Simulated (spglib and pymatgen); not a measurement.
# PrB2Pt2C in I4/mmm

Space group I4/mmm (No. 139); a = 3.874 Å, b = 3.874 Å, c = 10.807 Å, α = 90.00°, β = 90.00°, γ = 90.00°

```json
[
 {"atom": "Pr", "site": "2a", "symmetry": "4/mmm", "x": "0.0000", "y": "0.0000", "z": "0.0000"},
 {"atom": "B", "site": "4e", "symmetry": "4mm", "x": "0.0000", "y": "0.0000", "z": "0.3627"},
 {"atom": "Pt", "site": "4d", "symmetry": "-4m2", "x": "0.0000", "y": "0.5000", "z": "0.2500"},
 {"atom": "C", "site": "2b", "symmetry": "4/mmm", "x": "0.0000", "y": "0.0000", "z": "0.5000"}
]
```

### Question
How many optical modes are there at Γ, of which symmetry, and which show in IR and Raman spectra?

### Answer
Point group 4/mmm, 6 atoms in the primitive cell, 18 modes. Γ = A1g + B1g + 2Eg + 4A2u + 4Eu. Acoustic: A2u + Eu. IR active: 3A2u + 3Eu. Raman active: A1g + B1g + 2Eg. Silent: none. (Labels as in phonopy's character tables, standard setting.)

The structure is the DFT-relaxed one (GGA, GGA+U or r2SCAN) of Materials Project entry mp-12986. Worked out with spglib and pymatgen to 0.01 Å.
